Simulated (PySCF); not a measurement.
The scaffold vinyl-X carries different groups X. All species are isolated molecules in the gas phase. One relaxed conformer stands for each flexible species; it need not be the lowest. Strings in code marks are SMILES.

Level of theory: TPSSh-D3(BJ)/def2-TZVP // B3LYP-D3(BJ)/def2-TZVP (PySCF). Excitations are Tamm–Dancoff values on a coarser integration grid. The basis has no diffuse functions, so Rydberg states are missing or too high.

| species | HOMO (eV) | brightest of the four lowest singlets (TDA) (eV) |
|---|---|---|
| X = methyl | [?] | [?] |
| X = fluoro (`C=CF`) | -7.03 | [?] |
| X = bromo (`C=CBr`) | -6.82 | 6.49 |
| X = hydroxy | -6.01 | 7.68 |
| X = dimethylamino | -4.99 | 6.24 |
| X = formyl | -6.69 | 6.75 |
| X = acetyl | -6.42 | 6.34 |
| X = vinyl (`C=CC=C` (C–C–C–C torsion 180°)) | [?] | 6.35 |
| X = ethynyl (`C#CC=C`) | -6.55 | [?] |
| X = boryl (`BC=C`) | -7.83 | 6.27 |
| X = germyl (`C=[CH][GeH3]`) | -7.28 | [?] |
| X = methylamino | -5.09 | 6.41 |

Fill in the missing entries.


- X = methyl, HOMO (eV): -6.71
- X = methyl, brightest of the four lowest singlets (TDA) (eV): 8.08
- X = fluoro (`C=CF`), brightest of the four lowest singlets (TDA) (eV): 8.32
- X = vinyl (`C=CC=C` (C–C–C–C torsion 180°)), HOMO (eV): -6.20
- X = ethynyl (`C#CC=C`), brightest of the four lowest singlets (TDA) (eV): 5.86
- X = germyl (`C=[CH][GeH3]`), brightest of the four lowest singlets (TDA) (eV): 7.52
